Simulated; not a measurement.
An input for the program (H2CClF (P2_1)):

```yaml
crystal:
  lattice:
    - [5.0206, 0.0, 0.0]
    - [0.0, 4.1477, 0.0]
    - [-2.1143188253, 0.0, 6.4288463713]
  atoms:
    - { symbol: H, position: [0.2852960594, 0.3914791351, 0.1553943381] }
    - { symbol: H, position: [0.7147039406, 0.8914791351, 0.8446056619] }
    - { symbol: H, position: [0.5707653094, 0.1078566959, 0.2708502709] }
    - { symbol: H, position: [0.4292346906, 0.6078566959, 0.7291497291] }
    - { symbol: C, position: [0.3460283809, 0.1408088981, 0.1943138297] }
    - { symbol: C, position: [0.6539716191, 0.6408088981, 0.8056861703] }
    - { symbol: Cl, position: [0.1663619786, 0.0024810456, 0.3682784982] }
    - { symbol: Cl, position: [0.8336380214, 0.5024810456, 0.6317215018] }
    - { symbol: F, position: [0.264389849, 0.9578742253, 0.0148699962] }
    - { symbol: F, position: [0.735610151, 0.4578742253, 0.9851300038] }
kpoints:
  mp_grid: { grid: [4, 4, 2] }
hamiltonian:
  xc: pbe
  pseudopotentials: { kind: paw, paw: { folder: soft_1 } }
scf:
  occupations: { method: fixed }
gw:
  n_empty_bands: 217
  ecut_chi: 150
  qp_bands: [v1, c1]
  qp_kpoints: []
  bse:
    transition_bands: [v10, c7]
    qp_source: scissors
    spin: both
    broadening: 0.15
    e_max: 16
    de: 0.1
    n_excitons: 12
    scissors: 4.026
```

```sh
dft run input.yaml --threads 2 --pin off --max-ram 92160MiB --backend cuda --events-out ev --progress --plain --runs-dir out --devices 1 --max-vram 13GiB
```

Q: Estimate wall time and host memory on 1 × NVIDIA H100 80GB HBM3 (shared by 6 runs) with 2 threads of AMD EPYC 7R13 (Zen 3), shared host.

It took 30 s; on shared hardware allow 15 s to 60 s. Peak host memory was 1.6 GiB. The sizes that set the cost: 2603 plane waves a state, 18 irreducible k points, 237 bands summed, 551 plane waves in the screening, 2320 rows in the electron-hole matrix and 9 SCF cycles.

The kernel grows as the square of the matrix size, and full diagonalisation as its cube.

[Paths, hosts, dates, memory and timing lines, banners, echoed tables and standing remarks are left out of the program output.]

[Logs are printed without paths, hosts, clocks, repeated set-up lines and the standing remarks that a program may print on its own settings, such as how far it seeks lower states.]

[Runs of the session that timed out or met a known fault of the program may be left out.]

[Cells called generated may have been cut or substituted from an entry of the Crystallography Open Database or the Materials Project.]

[Hosts, paths, dates, database ids (printed as entryN), source tags and the programs' standing remarks are cut or masked in the printed files.]
